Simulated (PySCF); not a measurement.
Gas-phase reaction: HgCl₂ + H₂ ⇌ Hg + 2 HCl

Energies from PySCF, thermal terms from the rigid-rotor harmonic-oscillator model, ideal gas at 1 bar. † marks an energy on the PBE0/def2-TZVP geometry and frequencies; other levels use their own. CCSD(T) freezes the core. All species are closed-shell singlets. Hg: scalar-relativistic def2 core potential, no spin-orbit coupling. CCSD(T) isn't extrapolated to the basis-set limit; its ΔH°(298 K) is -40.2 kJ in def2-SVP and -7.2 kJ in def2-TZVPP. The harmonic model lacks anharmonicity and excited electronic states, which grow with temperature; levels with a mode under 35 cm⁻¹ are left out. Soft modes under 120 cm⁻¹ make the harmonic entropy rough for HgCl₂.

ΔH° and ΔS° at 298 K: CCSD(T)/def2-SVP† -40 kJ, 129 J/K; CCSD(T)/def2-TZVPP† -7 kJ, 129 J/K; HF/def2-TZVP† 11 kJ, 129 J/K; M06-2X/def2-TZVP† 19 kJ, 129 J/K; PBE/def2-SVP -4 kJ, 127 J/K.

### Question
With the heat capacities included, give log10 K (1 bar) at 500, 600, 800, 1200, 1400 K from CCSD(T)/def2-SVP†, CCSD(T)/def2-TZVPP†, HF/def2-TZVP†, M06-2X/def2-TZVP†, PBE/def2-SVP.

### Answer
| T (K) | CCSD(T)/def2-SVP† | CCSD(T)/def2-TZVPP† | HF/def2-TZVP† | M06-2X/def2-TZVP† | PBE/def2-SVP |
|---|---|---|---|---|---|
| 500 | 10.9 | 7.5 | 5.6 | 4.7 | 7.0 |
| 600 | 10.2 | 7.3 | 5.7 | 5.0 | 6.9 |
| 800 | 9.2 | 7.0 | 5.9 | 5.3 | 6.7 |
| 1200 | 8.2 | 6.7 | 6.0 | 5.6 | 6.5 |
| 1400 | 7.9 | 6.6 | 6.0 | 5.7 | 6.4 |
